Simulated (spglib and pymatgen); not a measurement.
Film: GdAlPd, P-62m (No. 189), a = b = 7.0885 Å, c = 4.1758 Å, α = β = 90.00°, γ = 120.00°.

Substrate: Si, Fd-3m, origin choice 1 (No. 227), a = b = c = 5.4437 Å, α = β = γ = 90.00°; face (111).

Problem. Find a small coincidence cell for low-index faces of GdAlPd on Si (111), and its misfit.

Solution. Several could match; the one computed here: lattice matching after Zur and McGill, cells up to 250 Å², about 3 % in length and 1 % in angle, strain as put on the film; geometry alone, chemistry at the interface ignored.

```
film face  film meshes  substrate meshes  area (Å²)  side 1 (Å)  side 2 (Å)  angle (°)  strain 1 (%)  strain 2 (%)
---------  -----------  ----------------  ---------  ----------  ----------  ---------  ------------  ------------
(001)                4                13      166.8       13.88       13.88       60.0          -2.1          -2.1
(100)             none                 –          –           –           –          –             –             –
(110)             none                 –          –           –           –          –             –             –
(101)             none                 –          –           –           –          –             –             –
```

Si: Coordinates from mp-149 of the Materials Project (computed, not measured).

The structure is the DFT-relaxed one (GGA, GGA+U or r2SCAN) of Materials Project entry mp-20058. (spglib and pymatgen; tolerance 0.01 Å.)
